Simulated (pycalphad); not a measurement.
Source of the numbers: pycalphad with the COST 507 light-alloy database (1999); pressure 1 atm. The database dates from 1999; later assessments differ in places, in temperatures and in the compounds included. Phase fractions are per mole of atoms.

**Question.** Compare equilibrium and Scheil-Gulliver solidification of Al-34.96Sn-2.292Zn (wt.%).

**Answer.** Both start at the liquidus, 608 °C. In full equilibrium the last liquid goes at 219 °C (range 389 K), and at 202 °C the alloy holds fcc + bct (Sn). With no diffusion in the solid (Scheil-Gulliver, steps of 2 K) the liquid lasts to an invariant point at 197 °C (range 411 K), where the last 0.05 of it freezes; the solid then holds fcc 0.88, bct (Sn) 0.11, hcp (Zn) 0.01.

```csv
"last step ahead of the change, T (°C)",liquid left there,liquid composition there (wt.%),solids forming below it
608,1.00,"35.0 Sn, 2.3 Zn",fcc
215,0.12,"96.1 Sn, 3.5 Zn",bct (Sn) + fcc
197,0.05,"91.8 Sn, 7.9 Zn",bct (Sn) + fcc + hcp (Zn)
```
Solids once formed stay as they are in this model, so peritectic reactions do not proceed; the changes are located to one step.
